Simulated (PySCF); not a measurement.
Gas-phase reaction: 2 BH2F + F2 → 2 BF2 + 4 H

Computed with PySCF and rigid-rotor harmonic-oscillator thermochemistry at 1 bar. † marks an energy on the PBE0/def2-TZVP geometry and frequencies; other levels use their own. MP2 and CCSD(T) freeze the core. 6-31G* has spherical d functions here. Open shells (unrestricted): BF2 (multiplicity 2), H (multiplicity 2); the rest are closed-shell singlets. B3LYP is the form with VWN-RPA correlation. BH2F: computed as isolated molecules; such fragments, hydroxides, amides, oligomers or adducts are transient or little studied in the gas. MP2 isn't extrapolated to the basis-set limit. CCSD(T) isn't extrapolated to the basis-set limit.

```json
[
 {"level": "B3LYP/6-31G*", "ΔH°(298 K), kJ": "524"},
 {"level": "B3LYP/def2-TZVP†", "ΔH°(298 K), kJ": "495"},
 {"level": "BLYP/def2-TZVP†", "ΔH°(298 K), kJ": "499"},
 {"level": "CCSD(T)/def2-SVP†", "ΔH°(298 K), kJ": "452"},
 {"level": "CCSD(T)/def2-TZVPP†", "ΔH°(298 K), kJ": "?"},
 {"level": "HF/def2-TZVP†", "ΔH°(298 K), kJ": "160"},
 {"level": "MP2/def2-SVP†", "ΔH°(298 K), kJ": "366"},
 {"level": "PBE/def2-SVP", "ΔH°(298 K), kJ": "?"},
 {"level": "PBE/def2-TZVP†", "ΔH°(298 K), kJ": "?"},
 {"level": "PBE0/def2-SVP†", "ΔH°(298 K), kJ": "?"}
]
```

Task: Some entries are withheld; supply them.

Result: 
- CCSD(T)/def2-TZVPP†, ΔH°(298 K), kJ: 487
- PBE/def2-SVP, ΔH°(298 K), kJ: 446
- PBE/def2-TZVP†, ΔH°(298 K), kJ: 457
- PBE0/def2-SVP†, ΔH°(298 K), kJ: 430
